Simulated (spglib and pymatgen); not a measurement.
# AlNiAg$_{2}$F$_{7}$ in Imma

Space group Imma (No. 74); a = 7.285 Å, b = 10.189 Å, c = 7.688 Å, α = β = γ = 90.00°

| atom | site | symmetry | x | y | z |
|---|---|---|---|---|---|
| Al | 4b | 2/m.. | 0.0000 | 0.0000 | 0.5000 |
| Ni | 4c | .2/m. | 0.2500 | 0.2500 | 0.2500 |
| Ag | 4a | 2/m.. | 0.0000 | 0.0000 | 0.0000 |
| Ag | 4d | .2/m. | 0.2500 | 0.2500 | 0.7500 |
| F | 8h | m.. | 0.0000 | 0.0842 | 0.7111 |
| F | 16j | 1 | 0.3209 | 0.1121 | 0.0719 |
| F | 4e | mm2 | 0.0000 | 0.2500 | 0.1399 |

Generate every atomic position in the conventional cell.

44 atoms, in fractional coordinates:

```csv
atom,x,y,z
Al,0.0000,0.0000,0.5000
Al,0.0000,0.5000,0.5000
Al,0.5000,0.0000,0.0000
Al,0.5000,0.5000,0.0000
Ni,0.2500,0.2500,0.2500
Ni,0.2500,0.7500,0.7500
Ni,0.7500,0.2500,0.2500
Ni,0.7500,0.7500,0.7500
Ag,0.0000,0.0000,0.0000
Ag,0.0000,0.5000,0.0000
Ag,0.5000,0.0000,0.5000
Ag,0.5000,0.5000,0.5000
Ag,0.2500,0.2500,0.7500
Ag,0.2500,0.7500,0.2500
Ag,0.7500,0.2500,0.7500
Ag,0.7500,0.7500,0.2500
F,0.0000,0.0842,0.7111
F,0.0000,0.4158,0.7111
F,0.0000,0.5842,0.2889
F,0.0000,0.9158,0.2889
F,0.5000,0.0842,0.7889
F,0.5000,0.4158,0.7889
F,0.5000,0.5842,0.2111
F,0.5000,0.9158,0.2111
F,0.1791,0.1121,0.4281
F,0.1791,0.3879,0.4281
F,0.1791,0.6121,0.5719
F,0.1791,0.8879,0.5719
F,0.3209,0.1121,0.0719
F,0.3209,0.3879,0.0719
F,0.3209,0.6121,0.9281
F,0.3209,0.8879,0.9281
F,0.6791,0.1121,0.0719
F,0.6791,0.3879,0.0719
F,0.6791,0.6121,0.9281
F,0.6791,0.8879,0.9281
F,0.8209,0.1121,0.4281
F,0.8209,0.3879,0.4281
F,0.8209,0.6121,0.5719
F,0.8209,0.8879,0.5719
F,0.0000,0.2500,0.1399
F,0.0000,0.7500,0.8601
F,0.5000,0.2500,0.3601
F,0.5000,0.7500,0.6399
```

The structure is the DFT-relaxed one (GGA, GGA+U or r2SCAN) of Materials Project entry mp-1214829. Analysis: spglib and pymatgen, 0.01 Å.
